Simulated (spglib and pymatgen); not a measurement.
Simulated powder pattern, Fe Kα, λ = 1.93735 Å (kinematic, ideal powder, no thermal factors, no anomalous dispersion; the 14 strongest lines at most, above 1 %, up to 2θ = 90°):

```json
[
 {"2θ (°)": "30.91", "I/Imax (%)": "8.8"},
 {"2θ (°)": "39.70", "I/Imax (%)": "13"},
 {"2θ (°)": "41.28", "I/Imax (%)": "37"},
 {"2θ (°)": "42.78", "I/Imax (%)": "21"},
 {"2θ (°)": "46.07", "I/Imax (%)": "100"},
 {"2θ (°)": "47.12", "I/Imax (%)": "47"},
 {"2θ (°)": "48.48", "I/Imax (%)": "77"},
 {"2θ (°)": "69.92", "I/Imax (%)": "21"},
 {"2θ (°)": "74.47", "I/Imax (%)": "13"},
 {"2θ (°)": "75.27", "I/Imax (%)": "12"},
 {"2θ (°)": "76.55", "I/Imax (%)": "25"},
 {"2θ (°)": "78.39", "I/Imax (%)": "17"},
 {"2θ (°)": "85.54", "I/Imax (%)": "9.5"},
 {"2θ (°)": "89.67", "I/Imax (%)": "8.7"}
]
```

### Question
Which structure gives this pattern?
A. SnSe, Fm-3m (No. 225), a = b = c = 6.0209 Å, α = β = γ = 90.00°
B. SnO, P4/nmm, origin choice 1 (No. 129), a = b = 3.8137 Å, c = 4.8869 Å, α = β = γ = 90.00°
C. HfS2, P-3m1 (No. 164), a = b = 3.6397 Å, c = 6.0556 Å, α = β = 90.00°, γ = 120.00°
D. Hf5Sn3, P6₃/mcm (No. 193), a = b = 8.3946 Å, c = 5.7059 Å, α = β = 90.00°, γ = 120.00°

### Answer
D, Hf5Sn3, P6₃/mcm (No. 193), a = b = 8.3946 Å, c = 5.7059 Å, α = β = 90.00°, γ = 120.00°

Other candidates: HfS2, DFT-relaxed, Materials Project mp-985829; SnO, DFT-relaxed, Materials Project mp-2097; SnSe, DFT-relaxed, Materials Project mp-2693.

The structure is the DFT-relaxed one (GGA, GGA+U or r2SCAN) of Materials Project entry mp-21104. Analysis: spglib and pymatgen, 0.01 Å.
